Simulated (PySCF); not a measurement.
Gas-phase reaction: 2 H2SiNH + H2 → 2 NH3 + 2 SiH

Energies from PySCF, thermal terms from the rigid-rotor harmonic-oscillator model, ideal gas at 1 bar. † marks an energy on the PBE0/def2-TZVP geometry and frequencies; other levels use their own. MP2 and CCSD(T) freeze the core. Open shells (unrestricted): SiH (multiplicity 2, electronic degeneracy 4); the rest are closed-shell singlets. Spin-orbit splitting is ignored; it lowers the true energy and changes the entropy of SiH. H2SiNH: computed as isolated molecules; such fragments, hydroxides, amides, oligomers or adducts are transient or little studied in the gas. MP2 isn't extrapolated to the basis-set limit; its ΔH°(298 K) is 309.4 kJ in def2-SVP and 352.4 kJ in def2-TZVPP. CCSD(T) isn't extrapolated to the basis-set limit; its ΔH°(298 K) is 270.3 kJ in def2-SVP and 303.6 kJ in def2-TZVPP. The harmonic model lacks anharmonicity and excited electronic states, which grow with temperature; levels with a mode under 35 cm⁻¹ are left out. Warning, large T1 diagnostic: SiH (CCSD(T)/def2-TZVPP†).

ΔH° and ΔS° at 298 K: CCSD(T)/def2-TZVPP† 304 kJ, 160 J/K; M06-2X/def2-TZVP† 317 kJ, 160 J/K; MP2/def2-TZVPP† 352 kJ, 160 J/K; PBE/def2-SVP 320 kJ, 159 J/K; PBE0/def2-QZVP† 292 kJ, 160 J/K.

Task: With the heat capacities included, give log10 K (1 bar) at 600, 800, 1200, 1400, 2000 K from CCSD(T)/def2-TZVPP†, M06-2X/def2-TZVP†, MP2/def2-TZVPP†, PBE/def2-SVP, PBE0/def2-QZVP†.

Result: 
```
T (K)  CCSD(T)/def2-TZVPP†  M06-2X/def2-TZVP†  MP2/def2-TZVPP†  PBE/def2-SVP  PBE0/def2-QZVP†
-----  -------------------  -----------------  ---------------  ------------  ---------------
600                  -18.2              -19.4            -22.5         -19.7            -17.2
800                  -11.8              -12.6            -14.9         -12.9            -11.0
1200                  -5.5               -6.1             -7.6          -6.3             -5.0
1400                  -3.7               -4.3             -5.6          -4.4             -3.3
2000                  -0.7               -1.1             -2.0          -1.2             -0.4
```
